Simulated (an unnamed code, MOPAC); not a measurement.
Reaction (SMILES): [CH3][Ge]([CH3])([CH3])[I] [iodo(trimethyl)germane] → [CH2][Ge]([CH3])([CH3])[I] + H atom (the C-H bond breaks)

Wanted: bond dissociation energy (enthalpy at 298 K), in kcal/mol. Set-up: LANL2DZ with its own core potentials from Na on; open shells spin-unrestricted; def2 sets with scalar-relativistic core potentials past Kr; no dispersion term unless named; spin-orbit terms left out. Ab initio and DFT rows: single points at B3LYP-D3(BJ) geometries (unnamed code), with unscaled harmonic terms from B3LYP/6-31G* (LANL2DZ past Ar) (unnamed code) at its own minima. Semi-empirical rows: MOPAC heats of formation at their own minima for 298 K.

```csv
species,coefficient,"E at B3LYP/LANL2DZ (unnamed code), Eh","E at B3LYP/def2-TZVPD (unnamed code), Eh","H(298 K) - E, kcal/mol","heat of formation at MNDO (MOPAC), kcal/mol"
[CH3][Ge]([CH3])([CH3])[I],-1,-134.94671,-2494.71510,76.80,-11.98
[CH2][Ge]([CH3])([CH3])[I],+1,-134.27685,-2494.04312,68.23,16.88
H atom,+1,-0.49891,-0.50215,1.48,52.10
```

 1 Eh = 627.5095 kcal/mol.

Problem. Compute it at each level from the table.

Solution. 
- B3LYP/LANL2DZ: the sum of coefficient times E is 0.17095 Eh, or 107.27 kcal/mol; the thermal terms add -7.09. Result: 100.2 kcal/mol.
- B3LYP/def2-TZVPD: the sum of coefficient times E is 0.16983 Eh, or 106.57 kcal/mol; the thermal terms add -7.09. Result: 99.5 kcal/mol.
- MNDO: the sum of coefficient times heat of formation is 80.96 kcal/mol; it needs no thermal term.
